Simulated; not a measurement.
Gas-phase reaction in SMILES: C(F)CC + 3 [H][H] (H2) → 3 C (CH4) + F (HF)

Wanted: energy of full hydrogenation (enthalpy at 298 K), in kcal/mol. Conventions: 6-31G* and kin with 6d, 5d where marked; non-relativistic; valence correlation only; LANL2DZ all-electron up to Ne; 6-311+G** with 5d; spin-orbit terms left out. CBS marks a two-point X^-3 extrapolation of the correlation energy; Hartree-Fock from the larger set. [CCSD(T)-MP2]/basis is that difference in the basis named. Ab initio and DFT rows: single points at B3LYP-D3(BJ) geometries, with unscaled harmonic terms from B3LYP/6-31G* at its own minima.

Measured values: Active Thermochemical Tables 1.112 (ions: stationary electron), as tabulated in the package chemicals; CRC Handbook, as tabulated in the package chemicals; they hold spin-orbit and core effects, anharmonicity and other conformers. 

Value to compare with, the measured value: -50.3 kcal/mol.

```json
[
 {"level": "MP2/STO-3G", "program": "unnamed code", "energy of full hydrogenation (enthalpy at 298 K) (kcal/mol)": "-19.8", "error": "30.5"},
 {"level": "MP2/3-21G", "program": "unnamed code", "energy of full hydrogenation (enthalpy at 298 K) (kcal/mol)": "-32.6", "error": "17.7"},
 {"level": "MP2/LANL2DZ", "program": "unnamed code", "energy of full hydrogenation (enthalpy at 298 K) (kcal/mol)": "-48.4", "error": "1.9"},
 {"level": "MP2/6-31G*", "program": "unnamed code", "energy of full hydrogenation (enthalpy at 298 K) (kcal/mol)": "-35.6", "error": "14.7"},
 {"level": "MP2/6-311+G**", "program": "unnamed code", "energy of full hydrogenation (enthalpy at 298 K) (kcal/mol)": "-48.4", "error": "1.9"},
 {"level": "RI-MP2/CBS(aug-cc-pVTZ,aug-cc-pVQZ)+[CCSD(T)-MP2]/aug-cc-pVTZ", "program": "unnamed code", "energy of full hydrogenation (enthalpy at 298 K) (kcal/mol)": "-48.1", "error": "2.2"}
]
```

Among the 5 habitual levels, MP2/STO-3G lies farthest from the measured value (30.5 kcal/mol); 5 of 5 lie above it, and their mean absolute error is 13.3 kcal/mol, the median 14.7. One case shows no general order.

The sets are all those run for this method; left out are runs that failed, that the program found above a lower state of the same kind, or whose <S^2> lies over 0.5 above the pure value.
